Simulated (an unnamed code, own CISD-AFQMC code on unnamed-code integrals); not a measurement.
H4Si2, SMILES `[SiH][SiH3]` (charge 0, multiplicity 1).

Cartesian coordinates (Å):
SMILES: [SiH][SiH3]
```xyz
6

Si     1.6720    -0.5845     0.6635
Si    -0.5808     0.0131     0.1027
H      2.1302     0.1374    -0.5983
H     -0.7069     1.4855    -0.0749
H     -0.9211    -0.6371    -1.1943
H     -1.5933    -0.4143     1.1013
```
Charge 0, multiplicity 1.

Frozen-core energies in cc-pVDZ from the unnamed code at a geometry from B3LYP-D3(BJ)/def2-TZVP; the HF reference has <S^2> = 0.00 (restricted, and unstable towards unrestricted orbitals) and the T1 diagnostic is 0.015.

```csv
level,energy (Ha)
HF,-580.11558
MP2,-580.30256
CCSD,-580.35138
CCSD(T),-580.35746
```

Question: Estimate the energies of CCSDT, phaseless AFQMC, CISD trial (own CISD-AFQMC code on the unnamed code integrals; ±0.28 mHa) and CCSDT(Q), and give each level's difference from CCSDT(Q).

Answer: 
```csv
level,energy (Ha),difference from CCSDT(Q) (mHa)
MP2,-580.30256,56.46
CCSD,-580.35138,7.64
CCSD(T),-580.35746,1.56
CCSDT,-580.35871,0.31
"phaseless AFQMC, CISD trial (own CISD-AFQMC code on the unnamed code integrals; ±0.28 mHa)",-580.35863,0.39
CCSDT(Q),-580.35902,0.00
```
